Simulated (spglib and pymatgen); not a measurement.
Film: Eu(GaSe2)2, Cccm (No. 66), a = 6.2981 Å, b = 10.8445 Å, c = 10.9032 Å, α = β = γ = 90.00°.

Substrate: Si, Fd-3m, origin choice 1 (No. 227), a = b = c = 5.4437 Å, α = β = γ = 90.00°; face (111).

**Question.** Find a small coincidence cell for low-index faces of Eu(GaSe2)2 on Si (111), and its misfit.

**Answer.** This is not unique; one that fits is lattice matching after Zur and McGill, cells up to 250 Å², about 3 % in length and 1 % in angle, strain as put on the film; geometry alone, chemistry at the interface ignored.

```tsv
film face	film meshes	substrate meshes	area (Å²)	side 1 (Å)	side 2 (Å)	angle (°)	strain 1 (%)	strain 2 (%)
(100)	none	–	–	–	–	–	–	–
(010)	none	–	–	–	–	–	–	–
(001)	7	19	243.8	16.78	16.78	60.0	+1.3	+0.9
(110)	none	–	–	–	–	–	–	–
```

Si: Coordinates from mp-149 of the Materials Project (computed, not measured).

Structure: Materials Project mp-1104392, relaxed with DFT. (spglib and pymatgen; tolerance 0.01 Å.)
